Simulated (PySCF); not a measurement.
Gas-phase reaction: 4 C₂H₃Cl + Cl = 5 CHCl + C₃H₇ (n-propyl)

Method: PySCF energies (xtb for GFN2) plus ideal-gas RRHO corrections (1 bar). † marks an energy on the PBE0/def2-TZVP geometry and frequencies; other levels use their own. Open shells (unrestricted): Cl (multiplicity 2), C₃H₇ (n-propyl) (multiplicity 2); the rest are closed-shell singlets. GFN2 has no spin-polarisation term. Spin-orbit splitting is ignored; it lowers the true energy and changes the entropy of Cl. Warning, point group unlike the PBE0 one: C₃H₇ (n-propyl) (GFN2-xTB).

ωB97M-V/def2-TZVP† gives ΔH°(298 K) = 1471 kJ.

Question: What do GFN2-xTB, PBE0/def2-SVP†, PBE0/def2-TZVP give?

Answer: GFN2-xTB: 1479 kJ; PBE0/def2-SVP†: 1587 kJ; PBE0/def2-TZVP: 1522 kJ. For scale, ΔH°(298 K) is 1471 kJ at this level, 1484 kJ at ωB97X-V/def2-TZVP†, and runs from 1376 to 1655 kJ over the 19 levels computed.
